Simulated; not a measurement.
Bond stretch in SMILES C(=C)C (C3H6), singlet. The C1–C5 bond (C1 also carries H, H, H; C5 carries C, H) is varied alone, starting from the PBE0/def2-TZVP optimised geometry.

UHF/cc-pVTZ; MRCISD+Q = FIC MRCISD+Q on CASSCF(2,2)/cc-pVTZ, frozen core.

Energies relative to the lowest point of each curve near equilibrium, in kcal/mol:

```csv
R / Å,UHF
1.19,62.6
1.42,2.6
1.49,0.0
1.54,0.6
1.59,2.8
1.73,14.1
2.02,48.1
2.25,69.6
2.45,78.4
3.24,86.3
3.63,86.7
4.07,86.7
```

Estimate the MRCISD+Q values at these points.

1.19: 61.2; 1.42: 2.6; 1.49: 0.0; 1.54: 0.5; 1.59: 2.3; 1.73: 12.6; 2.02: 42.5; 2.25: 65.1; 2.45: 81.3; 3.24: 111.9; 3.63: 115.5; 4.07: 116.9 (kcal/mol).

The unrestricted determinant behind UHF is spin-contaminated at 2.02 to 5.25 Å (<S²> up to 1.2, against 0.00 for a pure singlet).
